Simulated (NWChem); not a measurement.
System meant: C₃H₄OSe; SMILES C=C1OC[Se]1

NWChem input:

```
start job
memory heap 200 mb stack 900 mb global 1100 mb
geometry units angstroms noautoz
  C     -1.199889     1.963525     0.000000
  C     -0.269573     1.013959     0.000000
  O      1.081881     1.183372     0.000000
  C      1.538900    -0.152504     0.000000
  Se    -0.286603    -0.903524     0.000000
  H     -2.257203     1.702321     0.000000
  H     -0.902474     3.013971     0.000000
  H      2.112406    -0.392192    -0.907938
  H      2.112406    -0.392192     0.907938
end
basis spherical
  C library def2-svp
  O library def2-svp
  Se library def2-svp
  H library def2-svp
end
dft
  odft
  mult 2
  xc b3lyp
  iterations 150
  mulliken
end
task dft energy
```

End of the output:

```
 Summary of "ao basis" -> "" (spherical)
 ------------------------------------------------------------------------------
       Tag                 Description            Shells   Functions and Types
 ---------------- ------------------------------  ------  ---------------------
 C                          def2-svp                 6       14   3s2p1d
 O                          def2-svp                 6       14   3s2p1d
 Se                         def2-svp                12       32   5s4p3d
 H                          def2-svp                 3        5   2s1p

                                 NWChem DFT Module
                                 -----------------

 Summary of "ao basis" -> "ao basis" (spherical)
 ------------------------------------------------------------------------------
       Tag                 Description            Shells   Functions and Types
 ---------------- ------------------------------  ------  ---------------------
 C                          def2-svp                 6       14   3s2p1d
 O                          def2-svp                 6       14   3s2p1d
 Se                         def2-svp                12       32   5s4p3d
 H                          def2-svp                 3        5   2s1p

      Symmetry analysis of basis
      --------------------------

        a'         75
        a"         33

  number of electrons :                   64
  multiplicity        :                    2
 ------------------------------------------------------------------------
  no. of electrons and multiplicity not compatible                  64
 ------------------------------------------------------------------------
 ------------------------------------------------------------------------
  current input line :
    27: task dft energy
 ------------------------------------------------------------------------
 ------------------------------------------------------------------------
 There is an error in the input file
 ------------------------------------------------------------------------
 For more information see the NWChem manual at https://nwchemgit.github.io

0: no. of electrons and multiplicity not compatible:Received an Error in Communication
```

Question: Can this run be used? If not, why, and what is the fix?

Answer: The input was rejected before any calculation. Cause: the multiplicity doesn't fit the number of electrons (an even count wants an odd multiplicity, and the reverse). This input runs:
```
start job
memory heap 200 mb stack 900 mb global 1100 mb
geometry units angstroms noautoz
  C     -1.199889     1.963525     0.000000
  C     -0.269573     1.013959     0.000000
  O      1.081881     1.183372     0.000000
  C      1.538900    -0.152504     0.000000
  Se    -0.286603    -0.903524     0.000000
  H     -2.257203     1.702321     0.000000
  H     -0.902474     3.013971     0.000000
  H      2.112406    -0.392192    -0.907938
  H      2.112406    -0.392192     0.907938
end
basis spherical
  C library def2-svp
  O library def2-svp
  Se library def2-svp
  H library def2-svp
end
dft
  xc b3lyp
  iterations 150
  mulliken
end
task dft energy
```
It converges to -2593.03271 Ha (B3LYP/def2-SVP).
